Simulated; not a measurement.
Unnamed-code run on GaN (P6_3mc, 8 atoms in the cell): self-consistent single point.

Computed with PBE (plane waves, PAW; the unnamed code).

```
CELL_PARAMETERS angstrom
      3.12216     0.00000     0.00000
     -1.56108     2.70387     0.00000
      0.00000     0.00000    10.22117
ATOMIC_POSITIONS crystal
  Ga 0.00000 0.00000 0.00000
  Ga 0.00000 0.00000 0.50000
  Ga 0.66667 0.33333 0.75018
  Ga 0.33333 0.66667 0.25018
  N  0.00000 0.00000 0.81216
  N  0.00000 0.00000 0.31216
  N  0.66667 0.33333 0.56329
  N  0.33333 0.66667 0.06329
```

Reference input (self-consistent single point, DFT, PBE, plane waves, default PAW files): basis.ecutwfc = 30.9 Ry; kpoints.mp_grid.grid = 6 6 2; hamiltonian.xc = pbe; hamiltonian.pseudopotentials = {kind: paw} (the program's default PAW files); scf.occupations.method = methfessel_paxton; scf.occupations.width = 0.0037 Ry. This run's input differs from it in these lines:

Input for the unnamed code:
```diff
@@ -16,3 +16,3 @@
 basis:
-  ecutwfc: 30.9 Ry
+  ecutwfc: 35.6 Ry
 kpoints:
```

Output (repeated stretches shortened):

```
SCF iter   1: F=—  HF=-16671.264220 eV  |F-HF|=—  |Δ(HF+E_count)|=         —  Δρ=1.27e-3  dr2=5.72e-4  ethr=1.77e-3  ⟨swp⟩=6.1  Hψ=2241  notcnv=0  defer=2
all-band conjugate gradients solve this SCF's bands
preconditioner: auto → Resta (q_TF=auto, 2.647 Å⁻¹)
SCF iter   2: F=—  HF=-16671.264869 eV  |F-HF|=—  |Δ(HF+E_count)|=   6.48e-4  S|Δr|=    0.00e0  Δρ=6.20e-4  dr2=1.59e-4  ethr=7.94e-7  ⟨swp⟩=2.3  Hψ=1238  notcnv=0  defer=6
   [... lines left out ...]
SCF iter   5: F=—  HF=-16671.265119 eV  |F-HF|=—  |Δ(HF+E_count)|=   2.76e-6  S|Δr|=    0.00e0  Δρ=2.87e-5  dr2=8.73e-7  ethr=4.97e-9  ⟨swp⟩=2.0  Hψ=1075  notcnv=0  defer=6
SCF iter   6: F=—  HF=-16671.265119 eV  |F-HF|=—  |Δ(HF+E_count)|=   8.25e-8  S|Δr|=    0.00e0  Δρ=1.45e-5  dr2=1.41e-7  ethr=1.21e-9  ⟨swp⟩=2.0  Hψ=1074  notcnv=0  defer=6
SCF iter   7: F=-16671.265119 eV  HF=-16671.265119 eV  |F-HF|=1.23e-9  |Δ(HF+E_count)|=   3.23e-8  S|Δr|=    0.00e0  Δρ=4.74e-6  dr2=1.91e-8  ethr=1.39e-10  ⟨swp⟩=7.9  Hψ=2496  notcnv=0
SCF 1 converged in 7 iterations: F = -16671.265119 eV  dr2 = 1.91e-8
Stability not checked (fill_not_monotonic)
Free energy (F): -16671.265119 eV
Internal energy: -16671.265119 eV  (E = F + TS)
E sigma→0 (E₀):  -16671.265119 eV
Fermi energy:    11.685793 eV
--- Forces (eV/Å), atoms counted from 1 ---
  atom   1  Ga     0.00000000     0.00000000     0.06195963
  atom   2  Ga    -0.00000000    -0.00000000     0.06195963
  atom   3  Ga     0.00000000     0.00000000    -0.01506056
  atom   4  Ga    -0.00000000    -0.00000000    -0.01506056
  atom   5  N     -0.00000000    -0.00000000     0.14908389
   [... lines left out ...]
  atom   8  N     -0.00000000    -0.00000000    -0.19598322
--- Stress (GPa, compression-positive) ---
       18.248034       0.000000      -0.000000
        0.000000      18.248034      -0.000000
       -0.000000      -0.000000      17.413877
  P = ⅓ Tr σ = 17.9700 GPa (179.700 kbar)
  The stress holds the Pulay correction. Without it, at fixed plane waves, as pw.x and ABINIT print it: P = 17.9115 GPa
```

The run converged in 7 iterations. Against the reference run the free energy falls by 3.3 meV/atom, the pressure moves little (17.98 to 17.97 GPa), the largest force stays at 0.196 eV/Å and the gap on the mesh moves little (2.167 to 2.170 eV).

The starting cell was generated: these elements placed on a structure prototype, without a prior relaxation; it need not be a known phase or ordering of this composition. Its lattice was rescaled by a random factor within 2.5 % of one. The unnamed code's pressure includes its estimate of the finite-basis (Pulay) stress.
